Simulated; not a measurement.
The band gap in a series of structures.

Cell A: a supercell of 16 sites of GaAs (zinc blende, F-43m) with N on an As site (4 Ga at 2.20 Å); spin state with PBE: run without spin, k-point mesh 5×5×5.
```yaml
crystal:
  lattice:
    - [8.12617, 0.00000, 0.00000]
    - [4.06309, 7.03747, 0.00000]
    - [4.06309, 2.34582, 6.63499]
  atoms:
    - { symbol: Ga, position: [0.01465, 0.01465, 0.01465] }
    - { symbol: N, position: [0.12500, 0.12500, 0.12500] }
    - { symbol: Ga, position: [0.01465, 0.01465, 0.45606] }
    - { symbol: As, position: [0.12511, 0.12511, 0.62489] }
    - { symbol: Ga, position: [0.01465, 0.45606, 0.01465] }
    - { symbol: As, position: [0.12511, 0.62489, 0.12511] }
    - { symbol: Ga, position: [0.00317, 0.49894, 0.49894] }
    - { symbol: As, position: [0.12511, 0.62489, 0.62489] }
    - { symbol: Ga, position: [0.45606, 0.01465, 0.01465] }
    - { symbol: As, position: [0.62489, 0.12511, 0.12511] }
    - { symbol: Ga, position: [0.49894, 0.00317, 0.49894] }
    - { symbol: As, position: [0.62489, 0.12511, 0.62489] }
    - { symbol: Ga, position: [0.49894, 0.49894, 0.00317] }
    - { symbol: As, position: [0.62489, 0.62489, 0.12511] }
    - { symbol: Ga, position: [0.49894, 0.49894, 0.49894] }
    - { symbol: As, position: [0.62500, 0.62500, 0.62500] }
```

Cell B: GaP (zinc blende, F-43m), 16 atoms in the cell, the relaxed perfect crystal repeated, atoms not moved again, k-point mesh 5×5×5 on the run's own vectors.

Cell C: InP (zinc blende, F-43m), 16 atoms in the cell, the relaxed perfect crystal repeated, atoms not moved again, k-point mesh 5×5×5 on the run's own vectors.

Computed with an electronic-structure code (plane waves, PAW), its PAW set soft_1, cutoff 500 eV. The structures are at rest with PBE, within the held lattices; other levels are single points on them. Neutral cells; Fermi-Dirac smearing of at most 0.05 eV in the solids, energies taken to zero width. The lattices are those relaxed with PBE, so at other levels the solids can be strained. The structures are the rest points that the relaxations reached, not proven lowest. The runs are scalar-relativistic, without spin-orbit coupling. No correction for cell size. A dispersion term ran beside these levels; it doesn't touch the electrons. Gaps are highest filled to lowest empty Kohn-Sham level on the run's k-point mesh, states of defects and surfaces included; edges off the mesh make the true gap smaller, and under 0.08 eV counts as none; a gap is called direct where the least direct separation is within 0.02 eV of it.

### Question
Give the band gap (eV) at the level r2SCAN, cell by cell.

### Answer
```
system  r2SCAN
------  ------
A         none
B         1.90
C         0.87
```

With r2SCAN the value is lowest for A and highest for B.

The program is an electronic-structure code.
